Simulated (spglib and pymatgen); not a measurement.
Film: Ce(Re2Si)2, Cmmm (No. 65), a = 4.1671 Å, b = 13.7760 Å, c = 4.1159 Å, α = β = γ = 90.00°.

Substrate: CaF2, Fm-3m (No. 225), a = b = c = 5.5160 Å, α = β = γ = 90.00°; face (001).

### Question
Find a small coincidence cell for low-index faces of Ce(Re2Si)2 on CaF2 (001), and its misfit.

### Answer
This is not unique; one that fits is lattice matching after Zur and McGill, cells up to 250 Å², about 3 % in length and 1 % in angle, strain as put on the film; geometry alone, chemistry at the interface ignored.

```json
[
 {"film face": "(100)", "film meshes": "4", "substrate meshes": "15", "area (Å²)": "228.2", "side 1 (Å)": "16.08", "side 2 (Å)": "16.08", "angle (°)": "61.9", "strain 1 (%)": "+0.2", "strain 2 (%)": "+0.2"},
 {"film face": "(010)", "film meshes": "8", "substrate meshes": "9", "area (Å²)": "136.9", "side 1 (Å)": "11.70", "side 2 (Å)": "11.70", "angle (°)": "90.0", "strain 1 (%)": "-0.1", "strain 2 (%)": "-0.1"},
 {"film face": "(001)", "film meshes": "8", "substrate meshes": "15", "area (Å²)": "228.2", "side 1 (Å)": "16.08", "side 2 (Å)": "16.08", "angle (°)": "61.9", "strain 1 (%)": "-0.1", "strain 2 (%)": "-0.1"},
 {"film face": "(110)", "film meshes": "none", "substrate meshes": "–", "area (Å²)": "–", "side 1 (Å)": "–", "side 2 (Å)": "–", "angle (°)": "–", "strain 1 (%)": "–", "strain 2 (%)": "–"}
]
```

CaF2: The structure is the DFT-relaxed one (GGA, GGA+U or r2SCAN) of Materials Project entry mp-2741.

Coordinates from mp-27861 of the Materials Project (computed, not measured). (spglib and pymatgen; tolerance 0.01 Å.)
